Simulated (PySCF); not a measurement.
CH₂ClFOSi. Atoms are numbered in the order given.

```xyz
7

O      2.4636    -0.6886    -0.0531
C      1.5545    -0.0555    -0.5372
Si    -0.2635    -0.4758    -0.0838
F     -1.1444    -0.5258    -1.4449
Cl    -0.9664     1.0703     1.0843
H      1.7568     0.8070    -1.2326
H     -0.3743    -1.7665     0.6243
```
Charge 0, spin multiplicity 1.

Coordinates come from a B3LYP-D3(BJ)/def2-SVP optimisation. The structure was generated by enumeration; whether it is a known compound was not checked. One conformer was computed; it need not be the lowest.

Method: PySCF with TDA-PBE/def2-SVPD.

Vertical excitations. Gas-phase values at a fixed geometry.

Computed UV-visible absorptions:
```
state  energy (eV)  λ (nm)      f        main pairs
-----  -----------  ------  -----  ----------------
S1            3.06     405  0.003   HOMO→LUMO 100 %
S2            5.04     246  0.001  HOMO−1→LUMO 99 %
S3            5.30     234  0.017  HOMO−2→LUMO 87 %
S4            5.41     229  0.007  HOMO→LUMO+1 90 %
S5            5.82     213  0.011  HOMO→LUMO+2 96 %
S6            6.19     200  0.016  HOMO−3→LUMO 91 %
S7            6.37     195  0.064  HOMO→LUMO+3 84 %
S8            6.73     184  0.059  HOMO→LUMO+4 86 %
S9            6.97     178  0.004  HOMO−4→LUMO 96 %
S10           7.25     171  0.044  HOMO→LUMO+5 92 %
T1            2.32     535      0   HOMO→LUMO 100 %
T2            4.92     252      0  HOMO−1→LUMO 96 %
T3            5.04     246      0  HOMO−2→LUMO 94 %
T4            5.17     240      0  HOMO→LUMO+1 99 %
```
Triplets are in the Tamm–Dancoff approximation.
